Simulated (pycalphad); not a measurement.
Source of the numbers: pycalphad with the COST 507 light-alloy database (1999); pressure 1 atm. The database dates from 1999; later assessments differ in places, in temperatures and in the compounds included. Kinetics are ignored, which matters at the lower temperatures.

Molar enthalpy of Al-2.735Cu (wt.%) in equilibrium (SER reference):

| T (K) | H (kJ/mol) | phases |
|---|---|---|
| 1100 | 33.73 | LIQUID |
| 1050 | 32.15 | LIQUID |
| 1000 | 30.57 | LIQUID |
| 975 | 29.78 | LIQUID |
| 950 | 28.99 | LIQUID |
| 900 | 18.05 | FCC_A1 + LIQUID |
| 850 | 15.20 | FCC_A1 |
| 825 | 14.42 | FCC_A1 |
| 800 | 13.64 | FCC_A1 |
| 750 | 12.12 | FCC_A1 |
| 700 | 10.53 | FCC_A1 + ALCU_THETA |
| 650 | 8.97 | FCC_A1 + ALCU_THETA |
| 600 | 7.48 | FCC_A1 + ALCU_THETA |
| 550 | 6.05 | FCC_A1 + ALCU_THETA |
| 500 | 4.66 | FCC_A1 + ALCU_THETA |
| 450 | 3.31 | FCC_A1 + ALCU_THETA |
| 400 | 2.00 | FCC_A1 + ALCU_THETA |

Cooling from 950 K to 850 K, across the freezing range, releases 13.8 kJ/mol, or 503 J/g. The slope is 32 J/(mol K) in the liquid and 32 J/(mol K) just below the solidus, where it includes any heat of precipitation. Liquidus 926 K, solidus 868 K. Changes were sought between steps of 25 K, so a narrower field can be missed.

Database names, with the compositions (at.%) that they take in these runs: ALCU_THETA: Al 67 Cu 32. FCC_A1 is fcc.
